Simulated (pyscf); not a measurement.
Optimised with ωB97X-D3(BJ)/def2-SVP in PySCF.

Task: Estimate by transition-state theory the rate constant of H₃Si–SiH₂–Cl + H₃Si–GeH₃ -> H₃Si–SiH₂–GeH₂–SiH₃ + hydrogen chloride (HCl) (singlet surface; Cl–Si, Ge–H broken, Ge–Si, Cl–H formed) at 1200 K, with ωB97M-D3(BJ)/def2-TZVP energies (ideal gas, 1 atm, RRHO with modes under 100 cm⁻¹ raised to 100, one conformer, R ln 2 for chiral ones without a mode under 150 cm⁻¹; no tunnelling).

Result: The electronic barrier is 51.5 kcal/mol and the thermal terms add +49.1, so ΔG‡ = 100.6 kcal/mol. With k_BT/h = 2.50e+13 s⁻¹ and RT = 2.385 kcal/mol, and a volume of 1.64e-19 cm³ per molecule at 1 atm, k = 1.9e-24 cm³ molecule⁻¹ s⁻¹. Wigner's tunnelling factor for 767i cm⁻¹ would be 1.04. A shift of 1 kcal/mol in the barrier changes k by a factor 1.5. At the saddle there is also a short H–Si contact that neither side keeps. One saddle was located; it need not be the lowest between these sides. Elements up to Kr have no core potential and no relativistic terms here.
